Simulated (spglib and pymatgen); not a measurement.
# Er4SiNi3 in Pmm2

```cif
data_Er4Ni3Si
_chemical_formula_sum 'Er4 Si1 Ni3'
_space_group_name_H-M_alt 'Pmm2'
_space_group_IT_number 25
_space_group_name_Hall 'P 2 -2'
_cell_length_a 3.87940
_cell_length_b 4.01671
_cell_length_c 10.30005
_cell_angle_alpha 90.000
_cell_angle_beta 90.000
_cell_angle_gamma 90.000
loop_
_atom_site_label
_atom_site_type_symbol
_atom_site_symmetry_multiplicity
_atom_site_Wyckoff_symbol
_atom_site_fract_x
_atom_site_fract_y
_atom_site_fract_z
_atom_site_occupancy
Er1 Er 1 d 0.50000 0.50000 0.36180 1
Er2 Er 1 b 0.00000 0.50000 0.85640 1
Er3 Er 1 a 0.00000 0.00000 0.14220 1
Er4 Er 1 c 0.50000 0.00000 0.64090 1
Si1 Si 1 d 0.50000 0.50000 0.06740 1
Ni1 Ni 1 b 0.00000 0.50000 0.57040 1
Ni2 Ni 1 a 0.00000 0.00000 0.43000 1
Ni3 Ni 1 c 0.50000 0.00000 0.93100 1
```

**Question.** What layers does a cut along (010) meet, and what is the surface unit cell?

**Answer.** Surface mesh 3.879 Å × 10.300 Å, angle 90.0°, area 39.96 Å². The stacking repeats (up to a lateral shift) every 4.017 Å. Layers (atoms within 0.1 Å grouped), per mesh:

```tsv
layer	height (Å)	atoms	gap to next (Å)
1	0.00	Er2 Ni2	2.01
2	2.01	Er2 Ni Si	2.01
```

Coordinates from mp-1225662 of the Materials Project (computed, not measured). Worked out with spglib and pymatgen to 0.01 Å.
